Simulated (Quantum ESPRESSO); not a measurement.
# Complex bands of NaCaBr3 (cubic perovskite type) under compression and tension, part 2 of 4

How does squeezing or stretching NaCaBr3 (cubic perovskite type) change its quality as a tunnel barrier?

Quantum ESPRESSO 7.5; plane-wave DFT, PBE, GBRV ultrasoft pseudopotentials.

So far: The starting structure; Self-consistent run, a = 5.264 Å.

The structure was built from a prototype and need not be the compound's stable phase.

### 3. Complex band structure, a = 5.264 Å

Level of this step: complex band structure by pwcond; plane-wave DFT, PBE, GBRV ultrasoft pseudopotentials (Quantum ESPRESSO).

ikind = 0 solves one period of the crystal for all kz, real and complex, at each energy and k across. ewind and epsproj trim the two-dimensional plane-wave basis; nz1 sets the subslabs.

a0.cbs.in

```
&inputcond
  outdir = './out'
  prefixl = 'a0.scf'
  band_file = 'a0.cbs'
  ikind = 0
  ewind = 4.0
  epsproj = 1e-05
  nz1 = 7
  energy0 = 5.98
  denergy = -0.23
/
3
  0.00000000 0.00000000 1.00000000
  0.50000000 0.00000000 1.00000000
  0.50000000 0.50000000 1.00000000
31
```

Started as:

```console
$ OMP_NUM_THREADS=1 mpirun -n 4 pwcond.x -in a0.cbs.in > a0.cbs.out
```

What it wrote:

```text
[banner, memory and clock lines left out]
Program PWCOND v.7.5 starts

          URL

     ./out/a0.scf.save/

     IMPORTANT: XC functional enforced from input :
     Exchange-correlation= PBE
                           (   1   4   3   4   0   0   0)
     Any further DFT definition will be discarded
     Please, verify this is what you really want

     Reading collected, re-writing distributed wavefunctions

===== INPUT FILE containing the left lead =====

     GEOMETRY:

     lattice parameter (alat)  =       9.9475  a.u.
     the volume                =     984.3380 (a.u.)^3
     the cross section         =      98.9531 (a.u.)^2
     l of the unit cell        =       1.0000 (alat)
     number of atoms/cell      =            5
     number of atomic types    =            3

     crystal axes: (cart. coord. in units of alat)
               a(1) = (  1.0000  0.0000  0.0000 )
               a(2) = (  0.0000  1.0000  0.0000 )
               a(3) = (  0.0000  0.0000  1.0000 )

   Cartesian axes

     site n.     atom                  positions (alat units)
          1        Na     tau(  1)=(  0.0000  0.0000  1.0000  )
          2        Br     tau(  2)=(  0.5000  0.5000  1.0000  )
          3        Ca     tau(  3)=(  0.5000  0.5000  0.5000  )
          4        Br     tau(  4)=(  0.5000  0.0000  0.5000  )
          5        Br     tau(  5)=(  0.0000  0.5000  0.5000  )

     nr1s                      =           45
     nr2s                      =           45
     nr3s                      =           45
     nr1sx                     =           45
     nr2sx                     =           45
     nr3sx                     =           45
     nr1                       =           45
     nr2                       =           45
     nr3                       =           45
     nr1x                      =           45
     nr2x                      =           45
     nr3x                      =           45

 _______________________________
  Radii of nonlocal spheres:

     type       ibeta     ang. mom.          radius (alat units)
       Na         1         0                    0.2029
       Na         2         0                    0.2029
       Na         3         1                    0.2029
       Na         4         1                    0.2029
       Na         5         2                    0.2029
       Br         1         0                    0.2022
       Br         2         0                    0.2022
       Br         3         1                    0.2022
       Br         4         1                    0.2022
       Br         5         2                    0.2022
       Br         6         2                    0.2022
       Ca         1         0                    0.2023
       Ca         2         0                    0.2023
       Ca         3         1                    0.2023
       Ca         4         1                    0.2023
       Ca         5         2                    0.2023
       Ca         6         2                    0.2023
----- General information -----

----- Complex band structure calculation -----

     nrx                       =           45
     nry                       =           45
     nz1                       =            7

     energy0               =         6.0E+00
     denergy               =        -2.3E-01
     nenergy               =         31
     ecut2d                =         4.0E+01
     ewind                 =         4.0E+00
     epsproj               =         1.0E-05

     number of k_|| points=    3
                       cryst. coord.
        k(    1) = (   0.0000000   0.0000000), wk =   0.3333333
        k(    2) = (   0.5000000   0.0000000), wk =   0.3333333
        k(    3) = (   0.5000000   0.5000000), wk =   0.3333333
----- Information about left lead -----

     nocros                   =           31
     noins                    =           54
     norb                     =          116
     norbf                    =          116
     nrz                      =           45

      iorb      type   ibeta   ang. mom.   m       position (alat)
        1        1       1        0        1   taunew(   1)=(  0.0000  0.0000  0.0000)
        2        1       2        0        1   taunew(   2)=(  0.0000  0.0000  0.0000)
        3        1       3        1        1   taunew(   3)=(  0.0000  0.0000  0.0000)
        4        1       3        1        2   taunew(   4)=(  0.0000  0.0000  0.0000)
        5        1       3        1        3   taunew(   5)=(  0.0000  0.0000  0.0000)
        6        1       4        1        1   taunew(   6)=(  0.0000  0.0000  0.0000)
        7        1       4        1        2   taunew(   7)=(  0.0000  0.0000  0.0000)
        8        1       4        1        3   taunew(   8)=(  0.0000  0.0000  0.0000)
        9        1       5        2        1   taunew(   9)=(  0.0000  0.0000  0.0000)
       10        1       5        2        2   taunew(  10)=(  0.0000  0.0000  0.0000)
       11        1       5        2        3   taunew(  11)=(  0.0000  0.0000  0.0000)
       12        1       5        2        4   taunew(  12)=(  0.0000  0.0000  0.0000)
       13        1       5        2        5   taunew(  13)=(  0.0000  0.0000  0.0000)
       14        2       1        0        1   taunew(  14)=(  0.5000  0.5000  0.0000)
       15        2       2        0        1   taunew(  15)=(  0.5000  0.5000  0.0000)
       16        2       3        1        1   taunew(  16)=(  0.5000  0.5000  0.0000)
       17        2       3        1        2   taunew(  17)=(  0.5000  0.5000  0.0000)
       18        2       3        1        3   taunew(  18)=(  0.5000  0.5000  0.0000)
       19        2       4        1        1   taunew(  19)=(  0.5000  0.5000  0.0000)
       20        2       4        1        2   taunew(  20)=(  0.5000  0.5000  0.0000)
       21        2       4        1        3   taunew(  21)=(  0.5000  0.5000  0.0000)
       22        2       5        2        1   taunew(  22)=(  0.5000  0.5000  0.0000)
       23        2       5        2        2   taunew(  23)=(  0.5000  0.5000  0.0000)
       24        2       5        2        3   taunew(  24)=(  0.5000  0.5000  0.0000)
       25        2       5        2        4   taunew(  25)=(  0.5000  0.5000  0.0000)
       26        2       5        2        5   taunew(  26)=(  0.5000  0.5000  0.0000)
       27        2       6        2        1   taunew(  27)=(  0.5000  0.5000  0.0000)
       28        2       6        2        2   taunew(  28)=(  0.5000  0.5000  0.0000)
       29        2       6        2        3   taunew(  29)=(  0.5000  0.5000  0.0000)
       30        2       6        2        4   taunew(  30)=(  0.5000  0.5000  0.0000)
[...]
49        3       6        2        5   taunew(  49)=(  0.5000  0.5000  0.5000)
       50        2       1        0        1   taunew(  50)=(  0.5000  0.0000  0.5000)
       51        2       2        0        1   taunew(  51)=(  0.5000  0.0000  0.5000)
       52        2       3        1        1   taunew(  52)=(  0.5000  0.0000  0.5000)
       53        2       3        1        2   taunew(  53)=(  0.5000  0.0000  0.5000)
       54        2       3        1        3   taunew(  54)=(  0.5000  0.0000  0.5000)
       55        2       4        1        1   taunew(  55)=(  0.5000  0.0000  0.5000)
       56        2       4        1        2   taunew(  56)=(  0.5000  0.0000  0.5000)
       57        2       4        1        3   taunew(  57)=(  0.5000  0.0000  0.5000)
       58        2       5        2        1   taunew(  58)=(  0.5000  0.0000  0.5000)
       59        2       5        2        2   taunew(  59)=(  0.5000  0.0000  0.5000)
       60        2       5        2        3   taunew(  60)=(  0.5000  0.0000  0.5000)
       61        2       5        2        4   taunew(  61)=(  0.5000  0.0000  0.5000)
       62        2       5        2        5   taunew(  62)=(  0.5000  0.0000  0.5000)
       63        2       6        2        1   taunew(  63)=(  0.5000  0.0000  0.5000)
       64        2       6        2        2   taunew(  64)=(  0.5000  0.0000  0.5000)
       65        2       6        2        3   taunew(  65)=(  0.5000  0.0000  0.5000)
       66        2       6        2        4   taunew(  66)=(  0.5000  0.0000  0.5000)
       67        2       6        2        5   taunew(  67)=(  0.5000  0.0000  0.5000)
       68        2       1        0        1   taunew(  68)=(  0.0000  0.5000  0.5000)
       69        2       2        0        1   taunew(  69)=(  0.0000  0.5000  0.5000)
       70        2       3        1        1   taunew(  70)=(  0.0000  0.5000  0.5000)
       71        2       3        1        2   taunew(  71)=(  0.0000  0.5000  0.5000)
       72        2       3        1        3   taunew(  72)=(  0.0000  0.5000  0.5000)
       73        2       4        1        1   taunew(  73)=(  0.0000  0.5000  0.5000)
       74        2       4        1        2   taunew(  74)=(  0.0000  0.5000  0.5000)
       75        2       4        1        3   taunew(  75)=(  0.0000  0.5000  0.5000)
       76        2       5        2        1   taunew(  76)=(  0.0000  0.5000  0.5000)
       77        2       5        2        2   taunew(  77)=(  0.0000  0.5000  0.5000)
       78        2       5        2        3   taunew(  78)=(  0.0000  0.5000  0.5000)
       79        2       5        2        4   taunew(  79)=(  0.0000  0.5000  0.5000)
       80        2       5        2        5   taunew(  80)=(  0.0000  0.5000  0.5000)
       81        2       6        2        1   taunew(  81)=(  0.0000  0.5000  0.5000)
       82        2       6        2        2   taunew(  82)=(  0.0000  0.5000  0.5000)
       83        2       6        2        3   taunew(  83)=(  0.0000  0.5000  0.5000)
       84        2       6        2        4   taunew(  84)=(  0.0000  0.5000  0.5000)
       85        2       6        2        5   taunew(  85)=(  0.0000  0.5000  0.5000)
       86        1       1        0        1   taunew(  86)=(  0.0000  0.0000  1.0000)
       87        1       2        0        1   taunew(  87)=(  0.0000  0.0000  1.0000)
       88        1       3        1        1   taunew(  88)=(  0.0000  0.0000  1.0000)
       89        1       3        1        2   taunew(  89)=(  0.0000  0.0000  1.0000)
       90        1       3        1        3   taunew(  90)=(  0.0000  0.0000  1.0000)
       91        1       4        1        1   taunew(  91)=(  0.0000  0.0000  1.0000)
       92        1       4        1        2   taunew(  92)=(  0.0000  0.0000  1.0000)
       93        1       4        1        3   taunew(  93)=(  0.0000  0.0000  1.0000)
       94        1       5        2        1   taunew(  94)=(  0.0000  0.0000  1.0000)
       95        1       5        2        2   taunew(  95)=(  0.0000  0.0000  1.0000)
       96        1       5        2        3   taunew(  96)=(  0.0000  0.0000  1.0000)
       97        1       5        2        4   taunew(  97)=(  0.0000  0.0000  1.0000)
       98        1       5        2        5   taunew(  98)=(  0.0000  0.0000  1.0000)
       99        2       1        0        1   taunew(  99)=(  0.5000  0.5000  1.0000)
      100        2       2        0        1   taunew( 100)=(  0.5000  0.5000  1.0000)
      101        2       3        1        1   taunew( 101)=(  0.5000  0.5000  1.0000)
      102        2       3        1        2   taunew( 102)=(  0.5000  0.5000  1.0000)
      103        2       3        1        3   taunew( 103)=(  0.5000  0.5000  1.0000)
      104        2       4        1        1   taunew( 104)=(  0.5000  0.5000  1.0000)
      105        2       4        1        2   taunew( 105)=(  0.5000  0.5000  1.0000)
      106        2       4        1        3   taunew( 106)=(  0.5000  0.5000  1.0000)
      107        2       5        2        1   taunew( 107)=(  0.5000  0.5000  1.0000)
      108        2       5        2        2   taunew( 108)=(  0.5000  0.5000  1.0000)
      109        2       5        2        3   taunew( 109)=(  0.5000  0.5000  1.0000)
      110        2       5        2        4   taunew( 110)=(  0.5000  0.5000  1.0000)
      111        2       5        2        5   taunew( 111)=(  0.5000  0.5000  1.0000)
      112        2       6        2        1   taunew( 112)=(  0.5000  0.5000  1.0000)
      113        2       6        2        2   taunew( 113)=(  0.5000  0.5000  1.0000)
      114        2       6        2        3   taunew( 114)=(  0.5000  0.5000  1.0000)
      115        2       6        2        4   taunew( 115)=(  0.5000  0.5000  1.0000)
      116        2       6        2        5   taunew( 116)=(  0.5000  0.5000  1.0000)
 ngper, shell number =          317          44
 ngper, n2d =          317         317
---  E-Ef =    5.9800000  k =    0.0000000   0.0000000
---  ie =          1  ik =          1
 Nchannels of the left tip =            3
 Right moving states:
   k1(2pi/a)   k2(2pi/a)   E-Ef (eV)
   0.3684376  -0.0000000   5.9800000
   0.3684376  -0.0000000   5.9800000
  -0.3926272   0.0000000   5.9800000
 Left moving states:
   k1(2pi/a)   k2(2pi/a)   E-Ef (eV)
  -0.3684376  -0.0000000   5.9800000
  -0.3684376  -0.0000000   5.9800000
   0.3926272   0.0000000   5.9800000

---  E-Ef =    5.7500000  k =    0.0000000   0.0000000
---  ie =          2  ik =          1
 Nchannels of the left tip =            3
 Right moving states:
   k1(2pi/a)   k2(2pi/a)   E-Ef (eV)
   0.3181858  -0.0000000   5.7500000
   0.3181858  -0.0000000   5.7500000
  -0.4345427   0.0000000   5.7500000
 Left moving states:
   k1(2pi/a)   k2(2pi/a)   E-Ef (eV)
  -0.3181858  -0.0000000   5.7500000
  -0.3181858  -0.0000000   5.7500000
   0.4345427   0.0000000   5.7500000
[... further energies and points left out ...]
---  E-Ef =   -0.6900000  k =    0.5000000   0.5000000
---  ie =         30  ik =          3
 Nchannels of the left tip =            2
 Right moving states:
   k1(2pi/a)   k2(2pi/a)   E-Ef (eV)
   0.1779946  -0.0000000  -0.6900000
   0.1779946  -0.0000000  -0.6900000
 Left moving states:
   k1(2pi/a)   k2(2pi/a)   E-Ef (eV)
  -0.1779946  -0.0000000  -0.6900000
  -0.1779946  -0.0000000  -0.6900000

---  E-Ef =   -0.9200000  k =    0.5000000   0.5000000
---  ie =         31  ik =          3
 Nchannels of the left tip =            2
 Right moving states:
   k1(2pi/a)   k2(2pi/a)   E-Ef (eV)
   0.1200534  -0.0000000  -0.9200000
   0.1200534  -0.0000000  -0.9200000
 Left moving states:
   k1(2pi/a)   k2(2pi/a)   E-Ef (eV)
  -0.1200534  -0.0000000  -0.9200000
  -0.1200534  -0.0000000  -0.9200000

Note: The following floating-point exceptions are signalling: IEEE_UNDERFLOW_FLAG IEEE_DENORMAL
Note: The following floating-point exceptions are signalling: IEEE_UNDERFLOW_FLAG IEEE_DENORMAL
Note: The following floating-point exceptions are signalling: IEEE_UNDERFLOW_FLAG IEEE_DENORMAL
Note: The following floating-point exceptions are signalling: IEEE_UNDERFLOW_FLAG IEEE_DENORMAL
```

Run time: 6.5 min. Hardware: 4 MPI ranks of Intel Xeon 6975P-C (Granite Rapids), shared host; peak memory 0.65 GiB.

Numbers from this step:

| Quantity | Value |
| --- | --- |
| peak of the smallest κ at the zone centre | 0.27 Å⁻¹ |
| energy of the peak at the zone centre | 1.61 eV |
| peak of the smallest κ at (1/2, 0) | 0.351 Å⁻¹ |
| peak of the smallest κ at (1/2, 1/2) | 0.412 Å⁻¹ |

K across = (0, 0) in the cell's reciprocal vectors; values within 0.0025 1/Å of each other count once, columns are sorted by size at each energy, a dash where no further value was kept. Im kz of the slowest decaying states against energy, zero at the highest filled level of the SCF mesh:

| energy (eV) | decay 1 (Å⁻¹) | decay 2 (Å⁻¹) | decay 3 (Å⁻¹) |
| --- | --- | --- | --- |
| -0.92 | 0.498 | 0.839 | 1.30 |
| -0.69 | 0.277 | 0.345 | 0.505 |
| -0.46 | 0.384 | 0.509 | 0.557 |
| -0.23 | 0.085 | 0.177 | 0.442 |
| 0.00 | 0.151 | 0.278 | 0.48 |
| 0.23 | 0.189 | 0.327 | 0.505 |
| 0.46 | 0.216 | 0.358 | 0.499 |
| 0.69 | 0.236 | 0.379 | 0.492 |
| 0.92 | 0.251 | 0.394 | 0.482 |
| 1.15 | 0.261 | 0.403 | 0.471 |
| 1.38 | 0.267 | 0.409 | 0.458 |
| 1.61 | 0.27 | 0.411 | 0.445 |
| 1.84 | 0.267 | 0.41 | 0.43 |
| 2.07 | 0.26 | 0.406 | 0.415 |
| 2.30 | 0.245 | 0.399 | 0.557 |
| 2.76 | 0.182 | 0.376 | 0.546 |
| 2.99 | 0.115 | 0.363 | 0.366 |
| 3.22 | 0.346 | 0.357 | 0.53 |
| 3.45 | 0.325 | 0.349 | 0.52 |
| 3.68 | 0.299 | 0.341 | 0.509 |
| 3.91 | 0.269 | 0.333 | 0.497 |
| 4.14 | 0.231 | 0.325 | 0.483 |
| 4.37 | 0.18 | 0.315 | 0.468 |
| 4.60 | 0.1 | 0.305 | 0.451 |
| 4.83 | 0.293 | 0.433 | 0.711 |
| 5.06 | 0.281 | 0.384 | 0.413 |
| 5.29 | 0.035 | 0.266 | 0.391 |
| 5.52 | 0.25 | 0.367 | 0.518 |
| 5.75 | 0.23 | 0.339 | 0.545 |
| 5.98 | 0.207 | 0.308 | 0.539 |

K across = (1/2, 0) in the cell's reciprocal vectors; values within 0.0025 1/Å of each other count once, columns are sorted by size at each energy, a dash where no further value was kept. Table of Im kz of the slowest decaying states by energy, zero at the highest filled level of the SCF mesh:

| energy (eV) | decay 1 (Å⁻¹) | decay 2 (Å⁻¹) | decay 3 (Å⁻¹) |
| --- | --- | --- | --- |
| -0.92 | 0.502 | 0.652 | 0.721 |
| -0.69 | 0.521 | 0.703 | 0.772 |
| -0.46 | 0.049 | 0.062 | 0.535 |
| -0.23 | 0.166 | 0.217 | 0.545 |
| 0.00 | 0.056 | 0.219 | 0.286 |
| 0.23 | 0.226 | 0.254 | 0.33 |
| 0.46 | 0.279 | 0.314 | 0.362 |
| 0.69 | 0.298 | 0.384 | 0.561 |
| 0.92 | 0.313 | 0.4 | 0.449 |
| 1.15 | 0.325 | 0.411 | 0.524 |
| 1.38 | 0.334 | 0.417 | 0.553 |
| 1.61 | 0.341 | 0.42 | 0.547 |
| 1.84 | 0.346 | 0.42 | 0.54 |
| 2.07 | 0.349 | 0.417 | 0.532 |
| 2.30 | 0.351 | 0.411 | 0.522 |
| 2.76 | 0.35 | 0.392 | 0.498 |
| 2.99 | 0.348 | 0.379 | 0.485 |
| 3.22 | 0.344 | 0.363 | 0.469 |
| 3.45 | 0.339 | 0.343 | 0.453 |
| 3.68 | 0.32 | 0.332 | 0.435 |
| 3.91 | 0.292 | 0.323 | 0.415 |
| 4.14 | 0.258 | 0.312 | 0.394 |
| 4.37 | 0.215 | 0.297 | 0.373 |
| 4.60 | 0.155 | 0.277 | 0.351 |
| 4.83 | 0.01 | 0.248 | 0.33 |
| 5.06 | 0.207 | 0.264 | 0.31 |
| 5.29 | 0.146 | 0.27 | 0.291 |
| 5.52 | 0.271 | 0.336 | 0.358 |
| 5.75 | 0.249 | 0.346 | 0.352 |
| 5.98 | 0.224 | 0.301 | 0.357 |

K across = (1/2, 1/2) in the cell's reciprocal vectors; values within 0.0025 1/Å of each other count once, columns are sorted by size at each energy, a dash where no further value was kept. Table of Im kz of the slowest decaying states by energy, zero at the highest filled level of the SCF mesh:

| energy (eV) | decay 1 (Å⁻¹) | decay 2 (Å⁻¹) | decay 3 (Å⁻¹) |
| --- | --- | --- | --- |
| -0.92 | 0.271 | 0.657 | 0.897 |
| -0.69 | 0.306 | 0.658 | 0.909 |
| -0.23 | 0.351 | 0.651 | 0.806 |
| 0.00 | 0.014 | 0.073 | 0.366 |
| 0.46 | 0.293 | 0.388 | 0.622 |
| 0.69 | 0.358 | 0.395 | 0.609 |
| 1.15 | 0.406 | 0.468 | 0.576 |
| 1.38 | 0.409 | 0.528 | 0.556 |
| 1.61 | 0.411 | 0.535 | 0.633 |
| 2.07 | 0.412 | 0.485 | 0.626 |
| 2.30 | 0.411 | 0.456 | 0.62 |
| 2.76 | 0.386 | 0.406 | 0.604 |
| 2.99 | 0.344 | 0.402 | 0.593 |
| 3.45 | 0.228 | 0.392 | 0.568 |
| 3.68 | 0.13 | 0.385 | 0.553 |
| 3.91 | 0.377 | 0.536 | 0.734 |
| 4.37 | 0.358 | 0.497 | 0.692 |
| 4.60 | 0.347 | 0.474 | 0.67 |
| 5.06 | 0.321 | 0.421 | 0.621 |
| 5.29 | 0.049 | 0.305 | 0.389 |
| 5.75 | 0.12 | 0.266 | 0.308 |
| 5.98 | 0.126 | 0.242 | 0.252 |

### 4. SCF with pw.x, a = 5.432 Å

a1.scf.in

```
&control
  prefix = 'a1.scf'
  outdir = './out'
  pseudo_dir = './pseudo'
  calculation = 'scf'
  tprnfor = .true.
/
&system
  ibrav = 0
  nat = 5
  ntyp = 3
  ecutwfc = 40
  ecutrho = 200
  occupations = 'fixed'
  nbnd = 24
/
&electrons
  conv_thr = 1e-09
  mixing_beta = 0.6
  electron_maxstep = 120
/
ATOMIC_SPECIES
  Na  22.9898  na_pbe_v1.5.uspp.F.UPF
  Br  79.9040  br_pbe_v1.4.uspp.F.UPF
  Ca  40.0780  ca_pbe_v1.uspp.F.UPF
CELL_PARAMETERS angstrom
  5.43200000000000 0.00000000000000 0.00000000000000
  0.00000000000000 5.43200000000000 0.00000000000000
  0.00000000000000 0.00000000000000 5.43200000000000
ATOMIC_POSITIONS crystal
  Na  0.000000000000 0.000000000000 0.000000000000
  Br  0.500000000000 0.500000000000 0.000000000000
  Ca  0.500000000000 0.500000000000 0.500000000000
  Br  0.500000000000 0.000000000000 0.500000000000
  Br  0.000000000000 0.500000000000 0.500000000000
K_POINTS automatic
  6 6 6 0 0 0
```

Started as:

```console
$ OMP_NUM_THREADS=1 mpirun -n 4 pw.x -nk 4 -in a1.scf.in > a1.scf.out
```

What it wrote:

```text
[banner, memory and clock lines left out]
Program PWSCF v.7.5 starts
[...]
Message from routine setup:
[...]
number of electrons       =        40.00
     number of Kohn-Sham states=           24
     kinetic-energy cutoff     =      40.0000  Ry
     charge density cutoff     =     200.0000  Ry
[...]
number of k points=    20
[...]
Dense  grid:    51627 G-vectors     FFT dimensions: (  48,  48,  48)
[...]
Starting wfcs are   27 randomized atomic wfcs
[...]
estimated scf accuracy    <       0.13825241 Ry
[...]
estimated scf accuracy    <       0.00661048 Ry
[...]
estimated scf accuracy    <       0.00074498 Ry
[...]
estimated scf accuracy    <       0.00003387 Ry
[...]
estimated scf accuracy    <       0.00000116 Ry
[...]
estimated scf accuracy    <       0.00000008 Ry
[...]
estimated scf accuracy    <          4.7E-09 Ry
[...]
highest occupied, lowest unoccupied level (ev):     1.9522    5.0617
!    total energy              =    -311.42004521 Ry
     estimated scf accuracy    <          1.4E-10 Ry
[...]
one-electron contribution =    -141.23212590 Ry
     hartree contribution      =      81.57295111 Ry
     xc contribution           =    -104.97770295 Ry
     ewald contribution        =    -146.78316748 Ry
     convergence has been achieved in   8 iterations
[...]
Total force =     0.000000     Total SCF correction =     0.000000
[...]
```

It took 9.2 s on 4 MPI ranks; peak memory 0.53 GiB.

This step gave:

* free energy: -4237.0856 eV
* valence top, on the run's zero: 1.952 eV
* conduction bottom, on the run's zero: 5.062 eV
* gap by band count: 3.109 eV

(Part 2 of 4 ends here.)

[Logs are printed without paths, hosts, clocks, repeated set-up lines and the standing remarks that a program may print on its own settings, such as how far it seeks lower states.]

[Hosts, paths, dates, database ids (printed as entryN), source tags and the programs' standing remarks are cut or masked in the printed files.]

[Maps of the electrostatic potential energy from the unnamed code leave out the sawtooth potential of an applied field or a dipole correction, so their vacuum need not be flat; planar profiles and work functions include it.]
